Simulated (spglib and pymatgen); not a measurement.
**NdCoGe2 structure problem**

```cif
data_Co4Ge8Nd4
_chemical_formula_sum 'Nd4 Co4 Ge8'
_space_group_name_H-M_alt 'Cmcm'
_space_group_IT_number 63
_space_group_name_Hall '-C 2c 2'
_cell_length_a 4.25015
_cell_length_b 16.55543
_cell_length_c 4.19191
_cell_angle_alpha 90.000
_cell_angle_beta 90.000
_cell_angle_gamma 90.000
loop_
_atom_site_label
_atom_site_type_symbol
_atom_site_symmetry_multiplicity
_atom_site_Wyckoff_symbol
_atom_site_fract_x
_atom_site_fract_y
_atom_site_fract_z
_atom_site_occupancy
Nd1 Nd 4 c 0.00000 0.10875 0.25000 1
Co1 Co 4 c 0.00000 0.31684 0.25000 1
Ge1 Ge 4 c 0.00000 0.45411 0.25000 1
Ge2 Ge 4 c 0.00000 0.25023 0.75000 1
```

Problem. Compute the powder pattern for Fe Kα radiation (λ = 1.93735 Å).

Solution. Simulated powder pattern, Fe Kα, λ = 1.93735 Å (kinematic, ideal powder, no thermal factors, no anomalous dispersion; the 30 strongest lines at most, above 1 %, up to 2θ = 90°):

```csv
2θ (°),I/Imax (%),hkl
13.44,4.9,(020)
27.07,1.4,(040)
30.02,6.0,(021)
33.44,5.1,(130)
38.40,3.0,(041)
38.51,21,(111)
41.11,7.0,(060)
43.31,100,(131)
43.54,35,(150)
49.71,30,(061)
51.82,5.2,(151)
54.24,29,(200)
55.05,28,(002)
55.90,1.3,(170)
62.94,9.0,(081)
63.01,2.1,(171)
63.24,1.7,(221)
65.97,1.7,(132)
68.40,1.1,(241)
70.03,13,(190)
70.25,3.2,(260)
70.95,3.1,(062)
72.68,16,(152)
76.43,3.7,(191)
76.64,18,(261)
77.97,2.0,(0 10 1)
80.95,19,(202)
87.74,7.8,(281)
```

The structure is the DFT-relaxed one (GGA, GGA+U or r2SCAN) of Materials Project entry mp-1080572. By spglib and pymatgen, symprec 0.01 Å.
